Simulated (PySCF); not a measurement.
Gas-phase reaction: 2 SrF + F2 ⇌ 2 SrF2

Energies from PySCF (xtb for GFN2), thermal terms from the rigid-rotor harmonic-oscillator model, ideal gas at 1 bar. Table values come from the NASA 1993 polynomials. † marks an energy on the PBE0/def2-TZVP geometry and frequencies; other levels use their own. CCSD(T) freezes the core. Open shells (unrestricted): SrF (multiplicity 2); the rest are closed-shell singlets. GFN2 has no spin-polarisation term. B3LYP is the form with VWN-RPA correlation. Sr: scalar-relativistic def2 core potential, no spin-orbit coupling. CCSD(T) isn't extrapolated to the basis-set limit; its ΔH°(298 K) is -906.5 kJ in def2-SVP and -926.7 kJ in def2-TZVPP. The harmonic model lacks anharmonicity and excited electronic states, which grow with temperature; levels with a mode under 35 cm⁻¹ are left out. Soft modes under 120 cm⁻¹ make the harmonic entropy rough for SrF2. The table's entry may be an old estimate for SrF, SrF2 (not checked at source).

| level | ΔH°(298 K), kJ | minus table | ΔG°(1000 K), kJ |
|---|---|---|---|
| table | -943.1 | - | -846.6 |
| B3LYP/def2-TZVP† | -941.3 | 1.8 | -837.9 |
| CCSD(T)/def2-SVP† | -906.5 | 36.6 | -803.1 |
| GFN2-xTB | -536.2 | 406.9 | -437.0 |
| HF/def2-TZVP† | -891.3 | 51.8 | -787.9 |
| M06-2X/def2-TZVP† | -954.1 | -11.0 | -850.7 |
| PBE/def2-SVP | -916.2 | 26.9 | -812.2 |
| PBE0/def2-QZVP† | -953.2 | -10.1 | -849.8 |
| r2SCAN/def2-TZVP† | -956.1 | -13.0 | -852.7 |
| LDA/def2-TZVP† | -937.2 | 5.9 | -833.8 |
| ωB97M-V/def2-TZVP† | -968.0 | -24.9 | -864.5 |
| ωB97X-V/def2-TZVP† | -974.1 | -31.0 | -870.7 |
